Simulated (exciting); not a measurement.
## Electron–core-hole interaction in the Na K spectrum of NaGeN

Aim: the Na K absorption edge of NaGeN with the electron–hole interaction treated explicitly, and what each term of the kernel does.

Calculated with exciting sodium; X-ray absorption, core-level Bethe-Salpeter equation, exchange and statically screened direct term, Tamm-Dancoff, all-electron LAPW+lo LDA.

### 1. The starting structure

It takes space group P6_3mc (No. 186, hexagonal). Conventional cell: a = 3.105 Å, b = 3.105 Å, c = 10.522 Å, α = 90.00°, β = 90.00°, γ = 120.00°. Ge has 3 N at 2.02 Å nearest. Nearest to Na lie 3 N at 2.49 Å. Nearest to N lie 3 Ge at 2.02 Å and 3 Na at 2.49 Å. Farther neighbours and most contacts between anions are not listed.

Structure file:

```xyz
6
Lattice="3.1053 0.0000 0.0000 -1.5527 2.6893 0.0000 0.0000 0.0000 10.5219" Properties=species:S:1:pos:R:3 pbc="T T T"
Ge    0.0000    0.0000    0.0094
Ge    0.0000    0.0000    5.2703
Na    0.0000    1.7929    2.6703
Na    1.5527    0.8964    7.9312
N     1.5527    0.8964    0.9465
N     0.0000    1.7929    6.2075
```

Differences between curves are given as r.m.s. difference over r.m.s. height.

### 2. Ground state

The species files are the program's own, with muffin-tin radii set in the input.

input.xml reads:

```
<input>
  <title>NaGeN</title>
  <structure speciespath="." autormt="false" epslat="1.0e-5">
    <crystal>
      <basevect>5.8682280955 0.0000000000 0.0000000000</basevect>
      <basevect>-2.9341140479 5.0820346060 0.0000000000</basevect>
      <basevect>0.0000000000 0.0000000000 19.8834261591</basevect>
    </crystal>
    <species speciesfile="Ge.xml" rmt="2.150">
      <atom coord="0.0000000000 0.0000000000 0.0008940000"/>
      <atom coord="0.0000000000 0.0000000000 0.5008940000"/>
    </species>
    <species speciesfile="Na.xml" rmt="2.260">
      <atom coord="0.3333333333 0.6666666667 0.2537870000"/>
      <atom coord="0.6666666667 0.3333333333 0.7537870000"/>
    </species>
    <species speciesfile="N.xml" rmt="1.559">
      <atom coord="0.6666666667 0.3333333333 0.0899590000"/>
      <atom coord="0.3333333333 0.6666666667 0.5899590000"/>
    </species>
  </structure>
  <groundstate do="fromscratch" xctype="LDA_PW" ngridk="6 6 1" rgkmax="7" gmaxvr="14" nempty="8" swidth="0.001" maxscl="100" epsengy="1e-5"/>
</input>
```

On the command line:

```console
$ OMP_NUM_THREADS=1 mpirun -n 4 exciting
```

Output:

```text
EXCITING SODIUM started
********************************************************************************
* Ground-state run starting from atomic densities                              *
********************************************************************************
+ Starting initialization                                                      +
 Lattice vectors (cartesian) :
      5.8682280955      0.0000000000      0.0000000000
     -2.9341140479      5.0820346060      0.0000000000
      0.0000000000      0.0000000000     19.8834261591
 Reciprocal lattice vectors (cartesian) :
      1.0707125226      0.6181761632     -0.0000000000
      0.0000000000      1.2363523262      0.0000000000
      0.0000000000     -0.0000000000      0.3160011387
 Unit cell volume                           :     592.9742373146
 Brillouin zone volume                      :       0.4183153295
 Species :    1 (Ge)
     parameters loaded from                 :    Ge.xml
     name                                   :    germanium
     nuclear charge                         :     -32.00000000
     electronic charge                      :      32.00000000
     atomic mass                            :  132359.93290000
     muffin-tin radius                      :       2.15000000
     # of radial points in muffin-tin       :     350
     atomic positions (lattice) :
       1 :   0.00000000  0.00000000  0.00000000
       2 :   0.00000000  0.00000000  0.50000000
 Species :    2 (Na)
     parameters loaded from                 :    Na.xml
     name                                   :    sodium
     nuclear charge                         :     -11.00000000
     electronic charge                      :      11.00000000
     atomic mass                            :   41907.78700000
     muffin-tin radius                      :       2.26000000
     # of radial points in muffin-tin       :     300
     atomic positions (lattice) :
       1 :   0.33333333  0.66666667  0.25289300
       2 :   0.66666667  0.33333333  0.75289300
 Species :    3 (N)
     parameters loaded from                 :    N.xml
     name                                   :    nitrogen
     nuclear charge                         :      -7.00000000
     electronic charge                      :       7.00000000
     atomic mass                            :   25532.72506000
     muffin-tin radius                      :       1.55900000
     # of radial points in muffin-tin       :     250
     atomic positions (lattice) :
       1 :   0.66666667  0.33333333  0.08906500
       2 :   0.33333333  0.66666667  0.58906500
 Total number of atoms per unit cell        :       6
 Spin treatment                             :    spin-unpolarised
 Number of Bravais lattice symmetries       :      24
 Number of crystal symmetries               :      12
 k-point grid                               :       6    6    1
 Total number of k-points                   :       7
 k-point set is reduced with crystal symmetries
 R^MT_min * |G+k|_max (rgkmax)              :       7.00000000
 Species with R^MT_min                      :       3 (N)
 Maximum |G+k| for APW functions            :       4.49005773
 Maximum |G| for potential and density      :      14.00000000
 G-vector grid sizes                        :      27    27    90
 Total number of G-vectors                  :   27467
 Maximum angular momentum used for
     APW functions                          :       8
     computing H and O matrix elements      :       8
     potential and density                  :       8
     inner part of muffin-tin               :       2
 Total nuclear charge                       :    -100.00000000
 Total electronic charge                    :     100.00000000
 Total core charge                          :      44.00000000
 Total valence charge                       :      56.00000000
 Number of empty states                     :       8
 Total number of valence states             :      37
 Maximum Hamiltonian size                   :     976
 Maximum number of plane-waves              :     924
 Total number of local-orbitals             :      52
 Exchange-correlation type                  :       3
     Perdew-Wang, Phys. Rev. B 45, 13244 (1992)
 Smearing scheme                            :    Gaussian
 Smearing width                             :       0.00100000
 Using multisecant Broyden potential mixing
+ Ending initialization                                                        +
********************************************************************************
* Groundstate module started                                                   *
********************************************************************************
 Output level for this task is set to normal
+ Self-consistent loop started                                                 +
 Density and potential initialised from atomic data
+ SCF iteration number :    1                                                  +
 Total energy                               :     -4623.92682502
 _______________________________________________________________
 Fermi energy                               :         0.14769359
 Kinetic energy                             :      4711.25438292
 Coulomb energy                             :     -9140.87519708
 Exchange energy                            :      -185.92400725
 Correlation energy                         :        -8.38200361
 DOS at Fermi energy (states/Ha/cell)       :         0.00000000
 Electron charges :
     core                                   :        44.00000000
     core leakage                           :         0.00292063
     valence                                :        56.00000000
     interstitial                           :         7.49193568
     charge in muffin-tin spheres :
                  atom     1    Ge          :        29.71280152
                  atom     2    Ge          :        29.71280152
                  atom     3    Na          :        10.06842962
                  atom     4    Na          :        10.06842962
                  atom     5     N          :         6.47280101
                  atom     6     N          :         6.47280101
     total charge in muffin-tins            :        92.50806432
     total charge                           :       100.00000000
 Estimated fundamental gap                  :         0.06823624
        valence-band maximum at    7      0.3333  0.3333  0.0000
     conduction-band minimum at    1      0.0000  0.0000  0.0000
[... further iterations ...]
| Convergence targets achieved. Performing final SCF iteration                 +
 Total energy                               :     -4624.62921628
 _______________________________________________________________
 Fermi energy                               :         0.17757408
 Kinetic energy                             :      4710.27084232
 Coulomb energy                             :     -9141.05169866
 Exchange energy                            :      -185.49194334
 Correlation energy                         :        -8.35641660
 DOS at Fermi energy (states/Ha/cell)       :         0.00000000
 Electron charges :
     core                                   :        44.00000000
     core leakage                           :         0.00283362
     valence                                :        56.00000000
     interstitial                           :         8.32489358
     charge in muffin-tin spheres :
                  atom     1    Ge          :        29.95451666
                  atom     2    Ge          :        29.95451666
                  atom     3    Na          :        10.13363747
                  atom     4    Na          :        10.13363747
                  atom     5     N          :         5.74939907
                  atom     6     N          :         5.74939907
     total charge in muffin-tins            :        91.67510642
     total charge                           :       100.00000000
 Estimated fundamental gap                  :         0.05179812
        valence-band maximum at    5      0.1667  0.1667  0.0000
     conduction-band minimum at    1      0.0000  0.0000  0.0000
+ Self-consistent loop stopped                                                 +
 STATE.OUT is written
********************************************************************************
* Groundstate module stopped                                                   *
********************************************************************************
 Total time spent (seconds)                 :        64.19
| EXCITING SODIUM stopped                                                      =
```

It took 66 s on 4 MPI ranks of Intel Xeon at 2.70GHz, shared host.

The mesh shows a gap of 1.41 eV. Core levels (Dirac, from the valence top):

| atom | level | energy (eV) |
| --- | --- | --- |
| Ge | 2s1/2 | -1363.2 |
| Ge | 2p1/2 | -1213.2 |
| Ge | 2p3/2 | -1181.4 |
| Ge | 3s1/2 | -162.0 |
| Ge | 3p1/2 | -112.5 |
| Ge | 3p3/2 | -108.2 |
| Na | 1s1/2 | -1022.4 |
| N | 1s1/2 | -372.6 |

### 3. A richer basis for the empty states

Each species file gets more local orbitals, built from u and its energy derivative at 0.15 Ha and u at 0.9 Ha.

input.xml is that of step 2.

SPECIES.xml, added lines reads:

```
<lo l="L">  <!-- L = 0, 1, 2 -->
  <wf matchingOrder="0" trialEnergy="0.1500" searchE="false"/>
  <wf matchingOrder="1" trialEnergy="0.1500" searchE="false"/>
  <wf matchingOrder="0" trialEnergy="0.9000" searchE="false"/>
</lo>
```

On the command line:

```console
$ OMP_NUM_THREADS=1 mpirun -n 4 exciting
```

Output:

```text
EXCITING SODIUM started
********************************************************************************
* Ground-state run starting from atomic densities                              *
********************************************************************************
+ Starting initialization                                                      +
[... lattice and species ...]
 Spin treatment                             :    spin-unpolarised
 Number of Bravais lattice symmetries       :      24
[...]
valence-band maximum at    5      0.1667  0.1667  0.0000
     conduction-band minimum at    1      0.0000  0.0000  0.0000
+ Self-consistent loop stopped                                                 +
 STATE.OUT is written
********************************************************************************
* Groundstate module stopped                                                   *
********************************************************************************
 Total time spent (seconds)                 :        62.79
| EXCITING SODIUM stopped                                                      =
[key lines of the parts left out:]
Total energy                               :     -4624.63112700
Fermi energy                               :         0.17791149
```

Wall time 64 s (4 MPI ranks).

Against the first ground state the total energy moves by -9 meV an atom and the gap by 0.00 eV.

(Part 1 of 3 ends here.)

[Banner, clock and machine lines of the logs are left out without a mark of their own.]

[Logs are printed without paths, hosts, clocks, repeated set-up lines and the standing remarks that a program may print on its own settings, such as how far it seeks lower states.]

[Hosts, paths, dates, database ids (printed as entryN), source tags and the programs' standing remarks are cut or masked in the printed files.]
